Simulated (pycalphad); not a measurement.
# Phase fractions of Mg-2.07Zn (at.%)

Source of the numbers: pycalphad with the COST 507 light-alloy database (1999); pressure 1 atm. The database dates from 1999; later assessments differ in places, in temperatures and in the compounds included. Amounts are mole fractions of atoms. Kinetics are ignored, which matters at the lower temperatures.

| T (K) | liquid | hcp | MGZN |
|---|---|---|---|
| 925 | 1.000 | - | - |
| 900 | 0.691 | 0.309 | - |
| 875 | 0.295 | 0.705 | - |
| 850 | 0.168 | 0.832 | - |
| 825 | 0.104 | 0.896 | - |
| 800 | 0.065 | 0.935 | - |
| 775 | 0.038 | 0.962 | - |
| 750 | 0.018 | 0.982 | - |
| 725 | 0.003 | 0.997 | - |
| 700 | - | 1.000 | - |
| 575 | - | 1.000 | - |
| 550 | - | 1.000 | trace |
| 525 | - | 0.994 | 0.006 |
| 500 | - | 0.988 | 0.012 |
| 475 | - | 0.983 | 0.017 |
| 450 | - | 0.978 | 0.022 |
| 425 | - | 0.974 | 0.026 |
| 400 | - | 0.971 | 0.029 |
| 375 | - | 0.968 | 0.032 |
| 350 | - | 0.966 | 0.034 |

Database names, with the compositions (at.%) that they take in these runs: MGZN: Zn 52 Mg 48.
